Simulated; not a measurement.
Band structure of Nb2CuS4 (P1, 7 atoms in the cell).

```
Nb2CuS4
1.0
    3.39288     0.00000     0.00000
   -1.69644     2.93832     0.00000
    0.00000     0.00000    12.79903
Nb Cu S
2 1 4
Direct
  0.32368   0.64435   0.76137
  0.98600   0.01087   0.24714
  0.34191   0.67219   0.53450
  0.34004   0.66347   0.36477
  0.00034   0.01445   0.63279
  0.02010   0.01278   0.87248
  0.32125   0.64855   0.12095
```

Level of theory: LDA (PW92), PAW files made with PBE (plane waves).

Settings: basis.ecutwfc = 420 eV; kpoints.mp_grid.grid = 5 5 2; hamiltonian.xc = lda; hamiltonian.pseudopotentials = {kind: paw} (the program's default PAW files); scf.occupations.method = gaussian; scf.occupations.width = 0.05 eV; kpoints.band_path.npoints = 8.

The starting cell comes from a database of computed structures (which also holds hypothetical and non-ambient phases and stackings), without a prior relaxation at this level. Its atoms were displaced at random from the sites of space group no. 156. Spin polarisation is off; with an odd number of electrons in the cell that forces a metal, and a magnetic state may lie lower.

Levels in eV from the Fermi level, bands 31 to 38:
```tsv
point	31	32	33	34	35	36	37	38
Γ	-1.28	-1.05	-0.75	0.07	1.19	1.57	1.89	2.11
M	-1.74	-1.74	-1.21	-0.39	-0.23	2.09	2.36	2.55
K	-2.20	-1.85	-1.46	-0.13	0.36	1.41	1.79	2.01
A	-1.54	-1.26	-1.05	0.68	1.02	1.57	1.90	2.11
L	-1.74	-1.68	-1.24	-0.40	-0.21	2.09	2.36	2.54
H	-2.13	-1.93	-1.53	-0.13	0.33	1.40	1.79	2.17
```

Bands cross the Fermi level along this path, so the cell is metallic at this level.

Keys are those of the program.
